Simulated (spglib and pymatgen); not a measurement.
BaO10: tetragonal, a = 6.0584 Å, b = 6.0584 Å, c = 9.4929 Å, α = 90.00°, β = 90.00°, γ = 90.00°.

Q: Compute d for (0 -1 1) and (2 0 -1) and their interplanar angle.

A: d(0 -1 1) = 5.107 Å, d(2 0 -1) = 2.886 Å, angle between normals 99.4°; both lie in the zone [122].

Q: Give the spacings of the planes (323) and (010) and the angle between them.

A: d(323) = 1.484 Å, d(010) = 6.058 Å, angle between normals 60.7°; both lie in the zone [-1 0 1].

Q: Give the spacings of the planes (320) and (111) and the angle between them.

A: d(320) = 1.680 Å, d(111) = 3.905 Å, angle between normals 26.6°; both lie in the zone [2 -3 1].

The structure is the DFT-relaxed one (GGA, GGA+U or r2SCAN) of Materials Project entry mp-1182576. By spglib and pymatgen, symprec 0.01 Å.
